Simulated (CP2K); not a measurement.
A self-consistent single point of the (001) slab of TiAl (cut from a parent of space group no. 123; 4 atoms in the cell) with CP2K.

Method of the run: PBE, GPW, DZVP-MOLOPT-SR-GTH basis, GTH-PBE potentials (GTH_POTENTIALS) (CP2K).

The change in words: atoms moved at random. Reference geometry:
```xyz
4
Lattice="2.8611 0.0000 0.0000 0.0000 2.8611 0.0000 0.0000 0.0000 20.0996" Properties=species:S:1:pos:R:3 pbc="T T T"
Ti     1.4305     1.4305     7.0000
Ti     1.4305     1.4305    11.0664
Al     0.0000     0.0000     9.0332
Al     0.0000     0.0000    13.0996
```

Reference input (self-consistent single point, DFT PBE, GPW, DZVP-MOLOPT-SR-GTH basis, GTH-PBE potentials (GTH_POTENTIALS)): CUTOFF = 600 Ry; REL_CUTOFF = 50 Ry; SMEAR/METHOD = FERMI_DIRAC; ELECTRONIC_TEMPERATURE = 580.23 K; KPOINTS/SCHEME = MONKHORST-PACK 8 8 1; GAMMA_CENTERED = T; XC_FUNCTIONAL = PBE; Ti/BASIS_SET = DZVP-MOLOPT-SR-GTH-q12; Ti/POTENTIAL = GTH-PBE-q12; Al/BASIS_SET = DZVP-MOLOPT-SR-GTH-q3; Al/POTENTIAL = GTH-PBE-q3; METHOD = GPW. This run's input differs from it in these lines:

```diff
@@ -69,6 +69,6 @@
     &COORD
-      Ti       1.43053100     1.43053100     7.00000729
-      Ti       1.43053100     1.43053100    11.06639757
-      Al       0.00000000     0.00000000     9.03320243
-      Al       0.00000000     0.00000000    13.09959271
+      Ti       1.43808420     1.44060480     7.01876022
+      Ti       1.38941754     1.43716580    11.04374532
+      Al       0.04010351    -0.03938252     9.05521149
+      Al      -0.00654325     0.02267106    13.08148297
     &END COORD
```

Output (repeated stretches shortened):

```
 SCF WAVEFUNCTION OPTIMIZATION

  Step     Update method      Time    Convergence         Total energy    Change
     1 NoMix/Diag. 0.30E+00      -     1.76374079      -121.2061823287 -1.21E+02
     2 Broy./Diag. 0.30E+00      -     0.87313331      -120.1616289648  1.04E+00
     3 Broy./Diag. 0.30E+00      -     0.69894801      -120.4622429699 -3.01E-01
     4 Broy./Diag. 0.30E+00      -     0.05227322      -121.3248521647 -8.63E-01
     5 Broy./Diag. 0.30E+00      -     0.05326039      -120.5283323101  7.97E-01
     6 Broy./Diag. 0.30E+00      -     0.01892809      -120.6199542414 -9.16E-02
   [... 15 lines left out ...]
    22 Broy./Diag. 0.30E+00      -     0.00001416      -120.5120304294 -2.14E-06
    23 Broy./Diag. 0.30E+00      -     0.00000460      -120.5120477570 -1.73E-05
    24 Broy./Diag. 0.30E+00      -     0.00000251      -120.5120299686  1.78E-05
    25 Broy./Diag. 0.30E+00      -     0.00000084      -120.5120375390 -7.57E-06
  *** SCF run converged in    25 steps ***

  Overlap energy of the core charge distribution:               0.00000000000000
  Self energy of the core charge distribution:               -225.08194964694701
  Core Hamiltonian energy:                                     56.67338249063398
  Hartree energy:                                              64.07962487192412
  Exchange-correlation energy:                                -16.18125769904656
  Electronic entropic energy:                                  -0.00183755715869
  Fermi energy:                                                 0.04897131743589

  Total energy:                                              -120.51203753899431
  Total energy (extrapolated to T->0):                       -120.51111876041496

   [... lines left out ...]

 STRESS| Analytical stress tensor [bar]
 STRESS|                        x                   y                   z
 STRESS|      x       -2.92639456249E+04  -1.70596488909E+02   1.69709704770E+03
 STRESS|      y       -1.70596488909E+02  -2.91974115630E+04  -7.79751756498E+02
 STRESS|      z        1.69709704770E+03  -7.79751756498E+02  -1.50009244386E+04
 STRESS| 1/3 Trace                                            -2.44874272088E+04
```

The run converged in 25 iterations. Against the reference run the free energy goes up by 5.3 meV/atom and the largest force goes from 0.462 to 0.691 eV/Å.

The starting cell comes from a database of computed structures (which also holds hypothetical and non-ambient phases and stackings), without a prior relaxation at this level. The slab is cut from that crystal, and its faces are unrelaxed. Its lattice was rescaled in the plane by a random factor within 2.5 % of one. For this run, on top of that: atoms moved at random. Spin polarisation is off. The two faces of this cut differ, and no dipole correction was used. Values carry the incompleteness of an atom-centred basis.

Cost on one core of a shared machine: roughly 30 s.
